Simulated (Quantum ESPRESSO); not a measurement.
How far to go with shifted k-point meshes: CdS (P3m1, 4 atoms in the cell)

```
CELL_PARAMETERS angstrom
      4.15242     0.00000     0.00000
     -2.07621     3.59610     0.00000
      0.00000     0.00000     6.74016
ATOMIC_POSITIONS crystal
  Cd 0.66667 0.33333 0.50742
  Cd 0.33333 0.66667 0.00000
  S  0.66667 0.33333 0.87700
  S  0.33333 0.66667 0.37700
```

Method: PBEsol, GBRV 1.5 ultrasoft (PBESOL) pseudopotentials (plane waves; Quantum ESPRESSO).

Base settings: ecutwfc = 40 Ry; ecutrho = 200 Ry; occupations = smearing; smearing = fermi-dirac; degauss = 0.00147 Ry; potentials = {Cd: cd_pbesol_v1.uspp.F.UPF, S: s_pbesol_v1.4.uspp.F.UPF}; K_POINTS = automatic 3 3 2 0 0 0; conv_thr = 1e-10 Ry.

Only quantities that move along the ladder and can be compared are tabulated.

The count of work is k-points × plane waves × bands × iterations; it is no time. 

The starting cell has typed, rounded lattice constants, without a prior relaxation at this level. Its lattice was rescaled by up to half a per cent. One atom was moved a little off its site on purpose.

```tsv
K_POINTS	free energy less the last step's (meV/atom)	pressure (GPa)	largest difference of a force vector from the last step's (eV/Å)	count of work / last
automatic 2 2 1 1 1 1	-14.42	-1.08	0.122	0.0035
automatic 2 2 2 1 1 1	-59.99	-1.34	0.072	0.0053
automatic 3 3 2 1 1 1	-11.82	-1.05	0.016	0.0097
automatic 4 4 2 1 1 1	-2.38	-0.95	0.007	0.016
automatic 4 4 3 1 1 1	-2.97	-0.98	0.004	0.026
automatic 5 5 3 1 1 1	-1.00	-0.96	0.001	0.039
automatic 6 6 3 1 1 1	-0.54	-0.95	0.001	0.058
automatic 8 8 4 1 1 1	-0.07	-0.95	0.000	0.12
automatic 10 10 5 1 1 1	-0.02	-0.95	0.000	0.23
automatic 12 12 7 1 1 1	0.00	-0.95	0.000	0.45
automatic 15 15 8 1 1 1	0.00	-0.95	0.000	0.78
automatic 16 16 9 1 1 1	0.00	-0.95	0.000	1.0
```

Coarsest K_POINTS that holds the pressure within 0.05 GPa of the last step, with all finer ones: automatic 4 4 2 1 1 1, at 0.016 of the last step's count of work; the step before is off by 0.10 GPa.

Coarsest K_POINTS that holds the free energy within 0.5 meV/atom of the last step, with all finer ones: automatic 8 8 4 1 1 1, at 0.12 of the last step's count of work; the step before is off by 0.54 meV/atom.

Coarsest K_POINTS that holds the forces within 0.005 eV/Å of the last step, with all finer ones: automatic 4 4 3 1 1 1, at 0.026 of the last step's count of work; the step before is off by 0.007 eV/Å.
